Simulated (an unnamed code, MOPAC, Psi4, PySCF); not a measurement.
Noncovalent pair: CH4 (SMILES C) (first 5 atoms) with C3H8O (SMILES CC(C)O); geometry from B3LYP-D3(BJ)/def2-TZVP, rigid monomers moved along the line of their centres of mass till H3···O9 is 3.61 Å.
(charge 0, multiplicity 1):
```tsv
atom	x (Å)	y (Å)	z (Å)
C	-0.0238	0.0860	0.2567
H	0.5508	0.9970	0.4247
H	-0.0284	-0.5165	1.1637
H	-1.0466	0.3504	-0.0104
H	0.4270	-0.4768	-0.5603
C	1.2728	0.7008	5.2321
C	0.0124	-0.1160	5.4826
C	-1.2533	0.6424	5.1297
O	0.0055	-1.3106	4.6901
H	1.2780	1.6047	5.8448
H	1.3334	0.9913	4.1819
H	2.1687	0.1263	5.4820
H	-0.0263	-0.3938	6.5450
H	-2.1300	0.0162	5.2961
H	-1.2365	0.9386	4.0795
H	-1.3449	1.5399	5.7434
H	0.8186	-1.7978	4.8613
```

Counterpoise-corrected where a basis set is named; no monomer relaxation.

Cores are frozen in the correlated methods. Rows in 6-31G* carry no dispersion term and start afresh at each structure (6-31G* with six Cartesian d functions). The state that PM6, PM7 reach isn't checked; PM7 holds dispersion and hydrogen-bond terms.

Programs: the unnamed code with Gaussian orbitals; MOPAC for PM6, PM7 (differences of heats of formation); Psi4 for SAPT; PySCF for 6-31G* rows, the dispersion terms.

```json
[
 {"level": "PM6", "interaction energy (kJ/mol)": "-0.6"},
 {"level": "PM7", "interaction energy (kJ/mol)": "-2.8"},
 {"level": "HF/6-31G*", "interaction energy (kJ/mol)": "-0.4"},
 {"level": "PBE/def2-TZVPPD", "interaction energy (kJ/mol)": "-1.4"},
 {"level": "PBE-D4/def2-TZVPPD", "interaction energy (kJ/mol)": "-3.0"},
 {"level": "B3LYP/def2-TZVPPD", "interaction energy (kJ/mol)": "___"},
 {"level": "wB97X-V/def2-TZVPPD", "interaction energy (kJ/mol)": "-2.4"},
 {"level": "wB97M-V/def2-TZVPPD", "interaction energy (kJ/mol)": "-2.3"},
 {"level": "SAPT0/jun-cc-pV(D+d)Z", "interaction energy (kJ/mol)": "-1.7"}
]
```

### Question
Some entries are withheld; supply them.

### Answer

- B3LYP/def2-TZVPPD, interaction energy (kJ/mol): 0.0
